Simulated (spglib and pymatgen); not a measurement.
Space group P6₃/mmc (No. 194); a = b = 5.765 Å, c = 14.064 Å, α = β = 90.00°, γ = 120.00°

| atom | site | symmetry | x | y | z |
|---|---|---|---|---|---|
| K | 4f | 3m. | 0.3333 | 0.6667 | 0.0916 |
| K | 2b | -6m2 | 0.0000 | 0.0000 | 0.2500 |
| Lu | 2a | -3m. | 0.0000 | 0.0000 | 0.0000 |
| Si | 4f | 3m. | 0.6667 | 0.3333 | 0.1312 |
| O | 12k | .m. | 0.3549 | 0.1775 | 0.0948 |
| O | 2d | -6m2 | 0.6667 | 0.3333 | 0.2500 |

Compute the powder pattern for neutron radiation (λ = 1.5401 Å).

Simulated powder pattern, neutron, λ = 1.5401 Å (kinematic, ideal powder, no thermal factors, coherent scattering alone; the 30 strongest lines at most, above 1 %, up to 2θ = 90°):

| 2θ (°) | d (Å) | I/Imax (%) | hkl |
|---|---|---|---|
| 12.57 | 7.032 | 21 | (0002) |
| 18.84 | 4.705 | 61 | (1 0 -1 1) |
| 21.81 | 4.071 | 11 | (1 0 -1 2) |
| 25.30 | 3.516 | 15 | (0004) |
| 30.99 | 2.883 | 29 | (1 1 -2 0) |
| 31.07 | 2.875 | 20 | (1 0 -1 4) |
| 35.93 | 2.496 | 14 | (2 0 -2 0) |
| 38.36 | 2.344 | 22 | (0006) |
| 40.42 | 2.229 | 11 | (1 1 -2 4) |
| 40.91 | 2.203 | 100 | (2 0 -2 3) |
| 44.46 | 2.036 | 49 | (2 0 -2 4) |
| 48.63 | 1.870 | 13 | (2 1 -3 1) |
| 48.80 | 1.864 | 11 | (1 0 -1 7) |
| 53.57 | 1.709 | 30 | (2 0 -2 6) |
| 58.94 | 1.565 | 20 | (2 0 -2 7) |
| 61.73 | 1.501 | 21 | (1 1 -2 8) |
| 64.59 | 1.441 | 79 | (2 2 -4 0) |
| 67.94 | 1.378 | 11 | (3 1 -4 1) |
| 70.54 | 1.334 | 14 | (2 2 -4 4) |
| 71.09 | 1.325 | 54 | (2 0 -2 9) |
| 77.69 | 1.228 | 40 | (2 2 -4 6) |
| 79.16 | 1.209 | 15 | (3 0 -3 8) |
| 79.35 | 1.206 | 34 | (4 0 -4 3) |
| 81.79 | 1.176 | 19 | (4 0 -4 4) |
| 84.83 | 1.142 | 14 | (3 2 -5 1) |
| 86.13 | 1.128 | 12 | (2 1 -3 10) |
| 87.40 | 1.115 | 17 | (2 2 -4 8) |
| 88.69 | 1.102 | 14 | (4 0 -4 6) |
| 89.95 | 1.090 | 12 | (4 1 -5 0) |
| 89.99 | 1.089 | 16 | (3 2 -5 4) |

The structure is the DFT-relaxed one (GGA, GGA+U or r2SCAN) of Materials Project entry mp-557543. (spglib and pymatgen; tolerance 0.01 Å.)
